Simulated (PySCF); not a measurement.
Gas-phase reaction: Na₂Br₂ ⇌ 2 Na + Br₂

Energies from PySCF (xtb for GFN2), thermal terms from the rigid-rotor harmonic-oscillator model, ideal gas at 1 bar. † marks an energy on the PBE0/def2-TZVP geometry and frequencies; other levels use their own. MP2 and CCSD(T) freeze the core. 6-31G* has spherical d functions here. Open shells (unrestricted): Na (multiplicity 2); the rest are closed-shell singlets. GFN2 has no spin-polarisation term. B3LYP is the form with VWN-RPA correlation. For Na the outer core is correlated in a valence basis, which is rough. Br: all electrons, no relativistic terms. MP2 isn't extrapolated to the basis-set limit. CCSD(T) isn't extrapolated to the basis-set limit.

B3LYP/6-31G* gives ΔH°(298 K) = 688 kJ.

Problem. What do CCSD(T)/def2-SVP†, MP2/def2-SVP†, GFN2-xTB give?

Solution. CCSD(T)/def2-SVP†: 720 kJ; MP2/def2-SVP†: 732 kJ; GFN2-xTB: 739 kJ. For scale, ΔH°(298 K) is 688 kJ at this level, 721 kJ at ωB97M-V/def2-TZVP†, and runs from 652 to 739 kJ over the 20 levels computed († marks an energy on the PBE0/def2-TZVP geometry).
